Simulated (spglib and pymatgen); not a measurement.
Space group P4₂/n, origin choice 1 (No. 86); a = 7.086 Å, b = 7.086 Å, c = 3.772 Å, α = 90.00°, β = 90.00°, γ = 90.00°

```csv
atom,site,symmetry,x,y,z
La,2a,-4..,0.0000,0.0000,0.0000
Co,8g,1,0.1416,0.6156,0.1052
B,8g,1,0.2027,0.3391,0.1031
```

### Question
Which lines does a powder of this crystal give with Cu Kα radiation (λ = 1.54184 Å)?

### Answer
Simulated powder pattern, Cu Kα, λ = 1.54184 Å (kinematic, ideal powder, no thermal factors, no anomalous dispersion; the 30 strongest lines at most, above 1 %, up to 2θ = 90°):

```tsv
2θ (°)	I/Imax (%)	hkl
25.13	17	(200)
26.77	41	(101)
29.64	8.7	(111)
35.84	13	(220)
37.05	100	(211)+(121)
40.24	73	(130)+(310)
43.36	15	(221)
45.30	7.6	(301)
47.17	7.5	(311)+(131)
48.25	5.8	(002)
50.05	16	(102)
51.79	5.0	(112)
52.50	24	(231)+(321)
55.17	6.1	(202)
58.22	8.9	(420)+(240)
59.06	12	(411)+(141)
61.54	5.0	(222)
63.08	9.2	(302)
64.59	13	(132)+(312)
67.38	10.0	(150)+(510)
71.05	18	(341)+(501)
74.73	7.3	(142)+(412)
75.96	8.2	(440)
76.70	8.1	(521)+(251)
78.90	5.2	(422)+(242)
82.54	4.5	(123)+(213)
85.75	6.8	(432)+(342)
86.63	3.8	(223)
87.11	5.1	(152)+(512)
87.67	4.3	(161)+(611)
```

The structure is the DFT-relaxed one (GGA, GGA+U or r2SCAN) of Materials Project entry mp-1189727. By spglib and pymatgen, symprec 0.01 Å.
